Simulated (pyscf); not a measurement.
H₂Si=SiH₂ (SMILES [SiH2]=[SiH2]) → :HSi–SiH₃ (SMILES [SiH][SiH3]) [singlet] (hydrogen shift; singlet surface; H–Si broken, H–Si formed). Optimised with ωB97X-D3(BJ)/def2-SVP in PySCF. Correlated levels are frozen-core, on RHF or UHF. ΔMP2 is the change of the MP2 total energy from the triple- to the quadruple-zeta basis. Energies in kcal/mol from the reactant's lowest minimum found.

```
level                             barrier  reaction energy
--------------------------------  -------  ---------------
ωB97X-D3(BJ)/def2-TZVP                ___             +6.2
r²SCAN/def2-TZVP                     12.9            +10.4
B3LYP-D3(BJ)/def2-TZVP               12.7             +6.1
PBE0-D3(BJ)/def2-TZVP                12.6             +7.9
M06-2X/def2-TZVP                     12.1             +4.6
MP2/def2-QZVPP                       15.1             +8.3
CCSD(T)/def2-TZVPP + ΔMP2(QZVPP)      ___              ___
```

### Question
Some entries are withheld; supply them.

### Answer

- ωB97X-D3(BJ)/def2-TZVP, barrier: 14.6
- CCSD(T)/def2-TZVPP + ΔMP2(QZVPP), barrier: 14.9
- CCSD(T)/def2-TZVPP + ΔMP2(QZVPP), reaction energy: +6.4

One saddle was located; it need not be the lowest between these sides. The CCSD(T) − MP2 part came from the unnamed code, without density fitting, on the same reference.
